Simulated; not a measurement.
cyanogen (C2N2), singlet, at a GFN2-xTB geometry. Base run: B3LYP/def2-SV(P).

Input for the program:
Input for the program:
```yaml
crystal:
  periodic: [false, false, false]
  atoms:
    - {symbol: N, position_ang: [-0.00000000, -0.00000000, -1.83510915]}
    - {symbol: C, position_ang: [-0.00000000, -0.00000000, -0.68909940]}
    - {symbol: C, position_ang: [0.00000000, 0.00000000, 0.68909940]}
    - {symbol: N, position_ang: [0.00000000, 0.00000000, 1.83510915]}
basis:
  gaussian:
    orbitals: def2-SV_P_.json
hamiltonian:
  xc: b3lyp
```
The basis file holds def2-SV(P) in the JSON format of the Basis Set Exchange.

Variants of this job, named by their change:

```csv
change,E (Eh)
base,-185.51228
functional = hf,-184.44040
functional = pbe0,-185.29183
functional = pbe; dispersion = d3bjatm,-185.30296
functional = wB97X-V,-185.45018
functional = pbe,-185.30062
functional = blyp,-185.48058
functional = lc_wpbe,-185.36628
functional = wB97M-V,-185.46112
functional = blyp; dispersion = d3bjatm,-185.48567
functional = r2scan,-185.40223
functional = B2GP-PLYP,-185.29300
functional = wB97X,-185.45445
```

Absolute energies of different levels of theory aren't comparable as measures of quality.
